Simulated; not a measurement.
# Se on Ru(0001): change of the work function, part 5 of 5

Aim: the work function of Ru(0001) at several coverages of Se (fcc site), and the dipole that each adsorbate carries.

Plane-wave DFT, PBE, built-in PAW.

So far, work function, upper face (eV): step 2 (the clean slab) 5.03; step 6 (adsorbate added, k-mesh 13×13×1, coverage 1 ML) 3.75; step 8 (the slab at 0.25 ML, atoms frozen) 4.91; step 9 (the substrate of the 0.25 ML cell alone) 5.05; step 10 (the adsorbate layer of the 0.25 ML cell alone) 5.65.

## 12. Varying the input

This step: plane-wave DFT, PBE, built-in PAW.

System of this step: Se/Ru(0001). The cell holds 5 atoms: 4 Ru and 1 Se. Cell: a = 2.700 Å, b = 2.700 Å, c = 26.695 Å, α = 90.0°, β = 90.0°, γ = 60.0°. Vacuum lies along c.

An input spoilt on purpose, to show how the run answers: it repeats the earlier run at 1 ML with efield.ramp_position from 0.97 to 0.473, and scf.max_iter set to 50.

Input file input.yaml:

```yaml
crystal:
  lattice:
    - [2.7, 0.0, 0.0]
    - [1.35, 2.3382685902, 0.0]
    - [0.0, 0.0, 26.6947082218]
  atoms:
    - { symbol: Ru, position: [0.6666666667, 0.6666666667, 0.3371454719] }
    - { symbol: Ru, position: [0.0, 0.0, 0.417251236] }
    - { symbol: Ru, position: [0.6666666667, 0.6666666667, 0.4981372326] }
    - { symbol: Ru, position: [0.0, 0.0, 0.5760392236] }
    - { symbol: Se, position: [0.3333333333, 0.3333333333, 0.6628545281] }
kpoints:
  mp_grid: { grid: [13, 13, 1] }
hamiltonian:
  xc: pbe
scf:
  occupations: { method: fermi_dirac, width: 0.1 }
  convergence: { dr2_threshold: 1.0e-08 }
  max_iter: 50
efield:
  axis: 3
  dipole_correction: true
  ramp_position: 0.473
  ramp_width: 0.06
relax:
  f_tol: 0.02
  max_steps: 60
  constraints: [{ sites: [0, 1] }]
output:
  bader: true
  write_potential: true
  write_density: true
  volumetric_format: npy
```

Command:

```
$ dft run input.yaml --threads 4 --pin off --max-ram 12288MiB --backend cpu --events-out ev --progress --plain --runs-dir out
```

Numbers of over 12 decimals in the logs are rounded to 6 here.

The log of the run:

```text
The last accepted step is kept in <dir> (removed where the run ends without a failure and the disk answers)
Engine: dft, aarch64-unknown-linux-gnu
Pseudopotentials: kind: paw
Pseudopotential: Ru, paw, valence charge 16, recommended cutoff 420 eV (normal), Ru.paw
Pseudopotential: Se, paw, valence charge 16, recommended cutoff 420 eV (normal), Se.paw
Functional definition: PBE
  parameter kappa = 0.804
  parameter beta = 0.066725
  exchange = pbe_x(kappa = kappa, mu = beta*pi^2/3)
  correlation = pbe_c(beta = beta)
Crystal: 5 atoms, lattice volume = 168.532 Å³
Basis set: ecut = 420 eV, 3335 PW (Γ), exchange–correlation on 40×40×360 points (8 copies of the dense FFT grid, shifted against one another)
Bands: 48, of which v1, the nominal top of the filled ones, is band 40 counted from 1 (39 counted from 0)
Symmetry: 6 space group operations
Space group: P3m1 (ITA 156), of the structure as read, at distance tolerance 5.5e-5 Å
k-points: 21 of 169 (time reversal used)
Non-local potential: Ru, projectors of the file, l = 0: 3, l = 1: 2, l = 2: 2, l = 3: 1
Non-local potential: Se, projectors of the file, l = 0: 2, l = 1: 2, l = 2: 3, l = 3: 1
PAW form: soft (Blöchl's): semilocal exchange-correlation on the pseudo side does not see the compensation charge
PAW one-centre angular grid: Ru, 590 points (default); XC on 64 Gauss nodes
PAW one-centre angular grid: Se, 590 points (default); XC on 64 Gauss nodes
Initial density: superposition of atomic densities (neutral atoms: chi_scale 0, normalization atom), corrected by the library's trained network
Initial wavefunctions: pseudopotential atomic-orbital guess
Functional: x = pbe(κ = 0.804, μ = 0.219515), c = pbe(β = 0.066725)
Error: efield: ion 2 (Ru) at fractional coordinate 0.4981 along the field axis lies inside the sawtooth ramp with 2 of the planes that the density is read on at each end, [0.4619, 0.5441] — the ramp must sit in vacuum (an ion there feels the fictitious reversed slope); set or move the ramp (efield.ramp_position / ramp_width) or move the geometry
```

Wall time 0.17 s (4 threads of Arm Neoverse V2, shared host); peak memory 0.3 GiB.

The run ended with an error.

The program's message: “Error: efield: ion 2 (Ru) at fractional coordinate 0.4981 along the field axis lies inside the sawtooth ramp with 2 of the planes that the density is read on at each end, [0.4619, 0.5441] — the ramp m …”

The fault put into the input: the ramp among the atoms.

## 13. A changed input: scf.algorithm = "direct_min"

System of this step: Ru(0001). The cell holds 4 atoms: 4 Ru. Its edges and angles: a = 2.700 Å, b = 2.700 Å, c = 24.415 Å, α = 90.0°, β = 90.0°, γ = 60.0°. Vacuum lies along c.

Another changed input: it repeats the earlier run at 0 ML with scf.algorithm to direct_min.

Input file input.yaml:

```yaml
crystal:
  lattice:
    - [2.7, 0.0, 0.0]
    - [1.35, 2.3382685902, 0.0]
    - [0.0, 0.0, 24.4152]
  atoms:
    - { symbol: Ru, position: [0.6666666667, 0.6666666667, 0.3686228251] }
    - { symbol: Ru, position: [0.0, 0.0, 0.4562076084] }
    - { symbol: Ru, position: [0.6666666667, 0.6666666667, 0.5437923916] }
    - { symbol: Ru, position: [0.0, 0.0, 0.6313771749] }
kpoints:
  mp_grid: { grid: [13, 13, 1] }
hamiltonian:
  xc: pbe
scf:
  occupations: { method: fermi_dirac, width: 0.1 }
  convergence: { dr2_threshold: 1.0e-08 }
  algorithm: direct_min
efield:
  axis: 3
  dipole_correction: true
  ramp_position: 0.97
  ramp_width: 0.06
relax:
  f_tol: 0.02
  max_steps: 60
  constraints: [{ sites: [0, 1] }]
output:
  write_potential: true
  write_density: true
  volumetric_format: npy
```

The log of the run:

```text
[...]
Crystal: 4 atoms, lattice volume = 154.141 Å³
Basis set: ecut = 420 eV, 3063 PW (Γ), exchange–correlation on 40×40×360 points (8 copies of the dense FFT grid, shifted against one another)
Bands: 39, of which v1, the nominal top of the filled ones, is band 32 counted from 1 (31 counted from 0)
Symmetry: 6 space group operations
k-points: 21 of 169 (time reversal used)
[...]
SCF iter   1: F=—  HF=-23512.718588 eV  |F-HF|=—  |Δ(HF+E_count)|=         —  Δρ=7.13e-3  dr2=2.82e-1  ethr=1.77e-3  p=0.000 e·Å  D=2.55e-14 V/Å  ΔV_dip=-0.00 eV  dr2_dipole=3.10e-10  V_vac-E_F(+/−)=4.74/4.74 eV  ⟨swp⟩=5.8  Hψ=3074  notcnv=0
[...]
SCF iter   7: F=-23512.716565 eV  HF=-23512.716565 eV  |F-HF|=7.13e-10  |Δ(HF+E_count)|=   1.26e-8  Δρ=1.02e-6  dr2=1.06e-9  ethr=1.14e-10  p=0.000 e·Å  D=1.44e-7 V/Å  ΔV_dip=-0.00 eV  dr2_dipole=4.06e-14  V_vac-E_F(+/−)=5.08/5.08 eV  ⟨swp⟩=3.2  Hψ=1950  notcnv=0
SCF 1 converged in 7 iterations: F = -23512.716565 eV  dr2 = 1.06e-9
  Residual-converged pass: ⟨swp⟩=8.8  Hψ=5116  notcnv=0  max |occ|·‖R‖ = 9.4e-9 eV (tolerance 1.0e-8 eV)  dr2=1.18e-9  dr2_onsite=1.43e-10  max |Δocc| = 1.1e-8
[...]
relax step   1: F+E_penalty+E_count = -23512.71656510 eV  Δ(F+E_penalty+E_count) = +0.000e0 eV  max|allowed force component| = 5.687e-1 eV/Å  Δτ_max = 0.0000 Å  (7 SCF iters, accepted)
[...]
SCF iter   7: F=-23512.729002 eV  HF=-23512.729002 eV  |F-HF|=7.60e-10  |Δ(HF+E_count)|=   1.19e-9  Δρ=6.35e-7  dr2=7.98e-10  ethr=2.05e-11  p=0.002 e·Å  D=1.81e-3 V/Å  ΔV_dip=-0.04 eV  dr2_dipole=1.93e-11  V_vac-E_F(+/−)=5.01/5.06 eV  ⟨swp⟩=2.5  Hψ=1563  notcnv=0
SCF 2 converged in 7 iterations: F = -23512.729002 eV  dr2 = 7.98e-10
[...]
relax step   2: F+E_penalty+E_count = -23512.72900217 eV  Δ(F+E_penalty+E_count) = -1.244e-2 eV  max|allowed force component| = 2.630e-1 eV/Å  Δτ_max = 0.0691 Å  (7 SCF iters, accepted)
SCF iter   1: F=—  HF=-23512.733381 eV  |F-HF|=—  |Δ(HF+E_count)|=         —  Δρ=2.28e-3  dr2=4.62e-2  ethr=6.04e-4  p=0.002 e·Å  D=1.81e-3 V/Å  ΔV_dip=-0.04 eV  dr2_dipole=1.30e-2  V_vac-E_F(+/−)=5.02/5.06 eV  ⟨swp⟩=2.9  Hψ=1676  notcnv=0
[...]
SCF iter   6: F=-23512.732330 eV  HF=-23512.732330 eV  |F-HF|=2.03e-9  |Δ(HF+E_count)|=   1.08e-7  Δρ=1.33e-6  dr2=2.48e-9  ethr=1.22e-9  p=0.001 e·Å  D=1.26e-3 V/Å  ΔV_dip=-0.03 eV  dr2_dipole=2.37e-11  V_vac-E_F(+/−)=5.03/5.06 eV  ⟨swp⟩=2.4  Hψ=1564  notcnv=0
SCF 3 converged in 6 iterations: F = -23512.732330 eV  dr2 = 2.48e-9
[...]
relax step   3: F+E_penalty+E_count = -23512.73233011 eV  Δ(F+E_penalty+E_count) = -3.328e-3 eV  max|allowed force component| = 1.600e-2 eV/Å  Δτ_max = 0.0311 Å  (6 SCF iters, accepted)
[...]
SCF converged after 6 iterations
Stability not checked: this state was not tested for a lower state beside it, because a direct minimisation reached the state, and no test of it is asked (direct_minimisation; see scf.lower_state_search)
Free energy (F): -23512.732330 eV
[...]
Internal energy: -23512.571401 eV  (E = F + TS)
E sigma→0 (E₀):  -23512.651866 eV
Entropy (-TS):   -0.160929 eV (-40.232 meV/atom)
Fermi energy:    5.082649 eV
Dipole field:    D = 0.001271 V/Å  (p = 0.001083 e·Å, saw-weighted, corrected)
Work function:   Φ+ = 5.0298 eV   Φ− = 5.0608 eV
[...]
--- Forces (eV/Å), atoms counted from 1 ---
  atom   1  Ru     0.00000000     0.00000000     0.52167523
  atom   2  Ru    -0.00000000     0.00000000    -0.50688308
  atom   3  Ru    -0.00000000    -0.00000000    -0.01600472
  atom   4  Ru    -0.00000000     0.00000000     0.00121331
  max |Σ_I F_I| component: 7.43e-7 eV/Å
--- Band table (eV; the first three rows and the last of 21) ---
  k-point 0: bands = [... 28 lower, 3.1047, 3.1047, 3.3073, 4.2667, 4.2667, 5.1722, 5.2424, 5.2424, ... 3 higher]
  k-point 1: bands = [... 28 lower, 3.1072, 3.2475, 3.3708, 4.1224, 4.2142, 4.7441, 5.0215, 5.1916, ... 3 higher]
  k-point 2: bands = [... 28 lower, 3.2440, 3.4231, 3.6628, 3.6910, 4.1402, 4.2650, 4.7995, 5.1009, ... 3 higher]
  k-point 20: bands = [... 28 lower, 3.1763, 3.8359, 4.4677, 5.6416, 5.6738, 5.8513, 6.2427, 6.4257, ... 3 higher]
--- Relaxed structure (3 steps of the walk, 3 accepted, 0 SCFs on fresh bases) ---
  F+E_penalty+E_count = -23512.73233011 eV   max|allowed force component| = 1.600e-2 eV/Å
  atoms:
    - { symbol: Ru, position: [0.666667, 0.666667, 0.3686228251] }
    - { symbol: Ru, position: [0.0, 0.0, 0.456208] }
    - { symbol: Ru, position: [0.666667, 0.666667, 0.544645] }
    - { symbol: Ru, position: [-1.562617690933654e-18, 0.0, 0.629821] }
```

The job ended after 34 s (4 threads; peak memory 0.6 GiB; 2.2 min of CPU time).

Relaxation path:

```csv
step,energy less that of the first step (eV),largest force component (eV/Å)
1,0.0000,0.5687
2,-0.0124,0.2630
3,-0.0158,0.0160
```

The run keeps the 6 symmetry operations that it works with, so distortions that break them were not tested.

The atoms that moved most (Å):

```csv
atom,dx,dy,dz,length
Ru4,0.000,0.000,-0.038,0.038
Ru3,0.000,0.000,0.021,0.021
```

Final coordinates:

```
Ru
1.0
     2.70000    0.00000    0.00000
     1.35000    2.33827    0.00000
     0.00000    0.00000   24.41520
Ru
4
Direct
  0.66667 0.66667 0.36862
  0.00000 0.00000 0.45621
  0.66667 0.66667 0.54465
  0.00000 0.00000 0.62982
```

Numbers from this step:

```yaml
energy_at_zero_smearing: -23512.6519 eV
work_function_upper_face: 5.030 eV
work_function_lower_face: 5.061 eV
dipole_along_the_normal: 0.001083 e·Å
step_between_the_vacuum_levels: -0.03103 eV
```

```csv
quantity,this run,earlier run,difference
"work function, upper face (eV)",5.030,5.030,8.7e-5
"work function, lower face (eV)",5.061,5.061,-1.9e-4
dipole along the normal (e·Å),0.001083,0.001092,-9.5e-6
```

Nothing in the table moves by 0.01 in its unit (for the dipole 0.5 % and 5e-5 e·Å). The run took 20 SCF cycles against 26.

From the first step to the last the energy fell by 0.016 eV, and the largest move was 0.038 Å (Ru4).

## 14. Results

```json
{"work function of the clean face": "5.03 eV", "work function at 0.11 ML": "4.98 eV", "work function at 0.25 ML": "4.91 eV", "work function at 0.5 ML": "4.43 eV", "work function at 1 ML": "3.75 eV", "dipole per adsorbate at 0.11 ML, positive end outwards": "0.08 D", "step of the potential from the moved charge at 0.25 ML, upper less lower side, atoms held": "-0.103 eV"}
```

At the lowest coverage Se changes the work function of Ru(0001) by under 0.15 eV, within the error of so thin a slab; the largest change, -1.28 eV, comes at higher coverage. At the highest coverage the adsorbates are pressed to about 2.7 Å, closer than unbonded atoms of this kind usually come, so a real layer may not reach it. The slab has 4 layers, at the tabulated experimental lattice constant, one starting site was run, and quantum-size effects of a slab this thin can reach one or two tenths of an eV.

[Logs are printed without paths, hosts, clocks, repeated set-up lines and the standing remarks that a program may print on its own settings, such as how far it seeks lower states.]

[Hosts, paths, dates, database ids (printed as entryN), source tags and the programs' standing remarks are cut or masked in the printed files.]

[Maps of the electrostatic potential energy from the program leave out the sawtooth potential of an applied field or a dipole correction, so their vacuum need not be flat; planar profiles and work functions include it.]
